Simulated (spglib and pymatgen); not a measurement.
# SmTeAs: a form to analyse

An unreduced description of a crystal follows.

```
CELL_PARAMETERS angstrom
      0.00000     4.10542     0.00000
      0.00000     4.10542    10.11492
      7.68281     4.10542     0.00000
ATOMIC_POSITIONS crystal
  As 0.51919 0.61410 0.28977
  As 0.44193 0.19136 0.78977
  As 0.75639 0.69136 0.47531
  As 0.83365 0.11410 0.97531
  Sm 0.27449 0.49454 0.65403
  Sm 0.95811 0.31092 0.15403
  Sm 0.00109 0.81092 0.11105
  Sm 0.31747 0.99454 0.61105
  Te 0.12487 0.00384 0.29435
  Te 0.15071 0.30162 0.47073
  Te 0.44849 0.50384 0.97073
  Te 0.82709 0.80162 0.79435
```

Q: Reduce this cell to its standard setting and name the space group.

A: Orthorhombic, point group mmm, Pearson symbol oP12; the primitive cell holds 12 atoms. Sites, in one of the equivalent choices of origin:

Space group Pnma (No. 62); a = 7.6828 Å, b = 4.1054 Å, c = 10.1149 Å, α = β = γ = 90.00°

| atom | site | symmetry | x | y | z |
|---|---|---|---|---|---|
| Sm | 4c | .m. | 0.2285 | 0.2500 | 0.3418 |
| Te | 4c | .m. | 0.0882 | 0.2500 | 0.6489 |
| As | 4c | .m. | 0.0928 | 0.2500 | 0.0386 |

Structure: Materials Project mp-1208842, relaxed with DFT. By spglib and pymatgen, symprec 0.01 Å.
